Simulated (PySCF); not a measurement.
C₂Br₂ClF, SMILES FC(Cl)=C(Br)Br. Atoms are numbered in the order given.

```xyz
6

F     -2.3985    -0.2676     0.0000
C     -1.1579    -0.7455     0.0000
Cl    -1.0800    -2.4615     0.0000
C     -0.0787     0.0780     0.0000
Br    -0.3324     1.9462     0.0000
Br     1.6857    -0.5674     0.0000
```

Coordinates come from a PBE-D3(BJ)/def2-SVP optimisation. This is a generated structure with no PubChem entry under its InChIKey; it may be hypothetical.

These are TDA-PBE0/def2-SVPD run with PySCF 2.14.0 values and carry that method's errors.

Vertical excitations. Isolated molecule, no solvent. State labels are in the subgroup Cs.

```tsv
state	symmetry	energy (eV)	λ (nm)	f	main pairs
S1	A"	4.75	261	0.000	HOMO→LUMO 98 %
S2	A"	4.93	252	0.000	HOMO→LUMO+2 97 %
S3	A'	5.92	209	0.022	HOMO−1→LUMO 93 %
S4	A"	6.17	201	0.000	HOMO−1→LUMO+1 98 %
S5	A'	6.25	199	0.272	HOMO→LUMO+1 63 %, HOMO−1→LUMO+2 25 %
S6	A"	6.27	198	0.000	HOMO−2→LUMO 94 %
S7	A'	6.37	195	0.169	HOMO−1→LUMO+2 61 %, HOMO→LUMO+1 26 %
S8	A"	6.48	191	0.007	HOMO→LUMO+3 95 %
S9	A'	6.79	183	0.001	HOMO−3→LUMO 83 %
S10	A'	6.81	182	0.042	HOMO−2→LUMO+1 80 %, HOMO−3→LUMO+2 12 %
T1	A'	3.59	345	0	HOMO→LUMO+1 94 %
T2	A"	4.21	295	0	HOMO→LUMO 95 %
T3	A"	4.45	278	0	HOMO→LUMO+2 92 %
T4	A'	5.15	241	0	HOMO−1→LUMO 89 %
```
Triplets are in the Tamm–Dancoff approximation.
